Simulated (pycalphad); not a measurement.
## Phase fractions of W-7.292Ti (wt.%)

Source of the numbers: pycalphad with the COST 507 light-alloy database (1999); pressure 1 atm. The data set is of 1999 and partly superseded. Amounts are mole fractions of atoms. Diffusion is slow at the low end, where real alloys seldom reach equilibrium.

```json
[
 {"T (°C)": "3202", "LIQUID": "1.000", "BCC_A2": "-", "HCP_A3": "-"},
 {"T (°C)": "3052", "LIQUID": "…", "BCC_A2": "…", "HCP_A3": "-"},
 {"T (°C)": "2902", "LIQUID": "0.363", "BCC_A2": "0.637", "HCP_A3": "-"},
 {"T (°C)": "2752", "LIQUID": "0.227", "BCC_A2": "0.773", "HCP_A3": "-"},
 {"T (°C)": "2602", "LIQUID": "0.141", "BCC_A2": "0.859", "HCP_A3": "-"},
 {"T (°C)": "2452", "LIQUID": "…", "BCC_A2": "…", "HCP_A3": "-"},
 {"T (°C)": "2302", "LIQUID": "-", "BCC_A2": "1.000", "HCP_A3": "-"},
 {"T (°C)": "502", "LIQUID": "-", "BCC_A2": "0.987", "HCP_A3": "0.013"},
 {"T (°C)": "352", "LIQUID": "-", "BCC_A2": "0.928", "HCP_A3": "0.072"}
]
```

Question: Some entries are withheld; supply them.

Answer: 
- 3052, LIQUID: 0.666
- 3052, BCC_A2: 0.334
- 2452, LIQUID: 0.064
- 2452, BCC_A2: 0.936

BCC_A2 is bcc; HCP_A3 is hcp.
